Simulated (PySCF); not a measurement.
Gas-phase reaction: 3 GaH3 + 2 C3H6 (propylene) = 3 GaH(CH3)2

Method: PySCF energies plus ideal-gas RRHO corrections (1 bar). † marks an energy on the PBE0/def2-TZVP geometry and frequencies; other levels use their own. MP2 and CCSD(T) freeze the core. All species are closed-shell singlets. Ga: all electrons, no relativistic terms. GaH3, GaH(CH3)2: computed as isolated molecules; such fragments, hydroxides, amides, oligomers or adducts are transient or little studied in the gas. MP2 isn't extrapolated to the basis-set limit. CCSD(T) isn't extrapolated to the basis-set limit.

| level | ΔH°(298 K), kJ |
|---|---|
| BLYP/def2-TZVP† | -295 |
| CCSD(T)/def2-SVP† | (withheld) |
| CCSD(T)/def2-TZVPP† | -365 |
| M06-2X/def2-TZVP† | -389 |
| MP2/def2-SVP† | (withheld) |
| PBE/def2-SVP | -338 |
| PBE0/def2-QZVP† | (withheld) |
| PBE0/def2-SVP† | -356 |
| r2SCAN/def2-TZVP† | -368 |
| ωB97X-V/def2-TZVP† | (withheld) |

Problem. Fill in the missing entries.

Solution. 
- CCSD(T)/def2-SVP†, ΔH°(298 K), kJ: -303
- MP2/def2-SVP†, ΔH°(298 K), kJ: -345
- PBE0/def2-QZVP†, ΔH°(298 K), kJ: -368
- ωB97X-V/def2-TZVP†, ΔH°(298 K), kJ: -359
